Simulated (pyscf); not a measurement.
Thermochemistry of product channels of `[GeH3][GeH3]` + `[CH3]` [doublet] on the doublet surface, in kJ/mol, from ωB97M-D3(BJ)/def2-TZVP energies (ideal gas, 1 atm, RRHO with modes under 100 cm⁻¹ raised to 100, one conformer, R ln 2 for rigid chiral ones). Single points on ωB97X-D3(BJ)/def2-SVP structures (PySCF, gas phase).

| products | ΔE | ΔH(298 K) | ΔG(298 K) | ΔG(600 K) |
|---|---|---|---|---|
| `[GeH2][GeH3]` [doublet] + `[H][H]` + `[CH2]` [triplet] | +396.9 | +374.5 | +330.1 | +283.4 |
| `[GeH2]` [singlet] + `[GeH3]` [doublet] + `[CH4]` | +86.4 | +89.2 | +46.7 | +5.8 |
| `[GeH][GeH3]` [singlet] + `[CH4]` + `[H]` [doublet] | +157.4 | +155.1 | +120.7 | +85.7 |
| `[GeH2]` [singlet] + `[CH3][GeH3]` + `[H]` [doublet] | [?] | +199.5 | +166.8 | +133.7 |
| `[GeH2][GeH3]` [doublet] + `[CH4]` | [?] | -94.2 | -96.8 | -98.3 |

### Question
Fill in the missing entries.

### Answer

- `[GeH2]` [singlet] + `[CH3][GeH3]` + `[H]` [doublet], ΔE: +210.8
- `[GeH2][GeH3]` [doublet] + `[CH4]`, ΔE: -109.0

The channel to GeH₂ [singlet] + GeH₃• + CH₄ turns favourable between 298 and 1200 K (ΔG from +46.7 kJ/mol to -67.2 kJ/mol).

These are energies of the channels, which say nothing of barriers. Elements up to Kr have no core potential and no relativistic terms here.
